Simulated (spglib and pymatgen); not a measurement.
```cif
data_F12K4Mn4
_chemical_formula_sum 'K4 Mn4 F12'
_space_group_name_H-M_alt 'Imma'
_space_group_IT_number 74
_space_group_name_Hall '-I 2b 2'
_cell_length_a 5.89281
_cell_length_b 8.32038
_cell_length_c 5.93009
_cell_angle_alpha 90.000
_cell_angle_beta 90.000
_cell_angle_gamma 90.000
loop_
_atom_site_label
_atom_site_type_symbol
_atom_site_symmetry_multiplicity
_atom_site_Wyckoff_symbol
_atom_site_fract_x
_atom_site_fract_y
_atom_site_fract_z
_atom_site_occupancy
K1 K 4 e 0.00000 0.25000 0.00314 1
Mn1 Mn 4 b 0.00000 0.00000 0.50000 1
F1 F 4 e 0.00000 0.25000 0.54819 1
F2 F 8 g 0.25000 0.02504 0.25000 1
```

Problem. How many optical modes are there at Γ, of which symmetry, and which show in IR and Raman spectra?

Solution. Point group mmm, 10 atoms in the primitive cell, 30 modes. Γ = 3Ag + 2B1g + 3B2g + 4B3g + 2Au + 6B1u + 5B2u + 5B3u. Acoustic: B1u + B2u + B3u. IR active: 5B1u + 4B2u + 4B3u. Raman active: 3Ag + 2B1g + 3B2g + 4B3g. Silent: 2Au. (Labels as in phonopy's character tables, standard setting.)

Structure: Materials Project mp-1205353, relaxed with DFT. By spglib and pymatgen, symprec 0.01 Å.
